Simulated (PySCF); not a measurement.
FSi, SMILES F[Si] (connectivity only; charge and spin as stated), charge +1, multiplicity 1. The structure is a stationary point at B3LYP-D3(BJ)/def2-TZVPD.

TDA-ωB97X/def2-TZVPD in PySCF 2.14.0 puts the lowest singlet excitations at 7.53, 7.53, 9.11, 9.24, 9.24, 10.21 eV.

### Question
What are the lowest excitation roots from ADC(2)/aug-cc-pVDZ in PySCF? (The exact figures need the calculation; the answer reports its results.)

### Answer
7.28, 7.28, 8.87, 8.91, 9.37, 11.05 eV. S1 differs by -0.24 eV (second minus first; roots are paired by order, and the bases may differ).
